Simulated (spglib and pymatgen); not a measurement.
The cell below is in an arbitrary setting: basis, origin, orientation and order of atoms are not standard.

```xyz
22
Lattice="9.6158 7.9063 1.2098 4.7979 -4.6441 -7.7849 4.3034 2.0640 -5.3353" Properties=species:S:1:pos:R:3 pbc="T T T"
Ba    11.8732     6.2324    -2.8247
Ba     5.6923     3.6082    -1.2019
Ba     7.0840     3.8044    -4.8060
Ba    14.9773     4.7710    -9.2073
Ba    11.6895     2.4896    -7.9393
Ba     5.1691     0.1941    -5.7657
Na     8.7777     0.6217    -6.2082
Na    13.5857     4.5748    -5.6033
O     12.3860     6.7117    -5.4756
O     12.4210     8.9246    -3.0520
O      9.4478     2.9801    -6.3098
O     12.5717     5.0813    -7.7797
O      9.2971     6.8234    -1.5821
O      9.0991     1.2864    -8.5484
O      9.4828     5.1930    -3.8862
O      6.8765     1.9870    -6.9450
O      7.9518    -1.9321    -9.8082
O     11.7773     0.9407   -10.4137
O     14.8894     6.3199    -6.7331
O      5.3765     2.0115    -3.6267
Ru     8.7827     4.9203    -2.0133
Ru     3.9748     0.9672    -2.6182
```

Q: What is the symmetry of this crystal? Give space group, standard cell and sites.

A: Trigonal, point group -3m, Pearson symbol hR22; the primitive cell holds 22 atoms. Sites, in one of the equivalent choices of origin:

Space group R-3c, hexagonal axes (No. 167); a = b = 10.2563 Å, c = 12.0675 Å, α = β = 90.00°, γ = 120.00°

```json
[
 {"atom": "Na", "site": "6a", "symmetry": "32", "x": "0.0000", "y": "0.0000", "z": "0.2500"},
 {"atom": "Ba", "site": "18e", "symmetry": ".2", "x": "0.3569", "y": "0.3569", "z": "0.7500"},
 {"atom": "Ru", "site": "6b", "symmetry": "-3.", "x": "0.0000", "y": "0.0000", "z": "0.0000"},
 {"atom": "O", "site": "36f", "symmetry": "1", "x": "0.1673", "y": "0.0176", "z": "0.0982"}
]
```

The structure is the DFT-relaxed one (GGA, GGA+U or r2SCAN) of Materials Project entry mp-9745. Analysis: spglib and pymatgen, 0.01 Å.
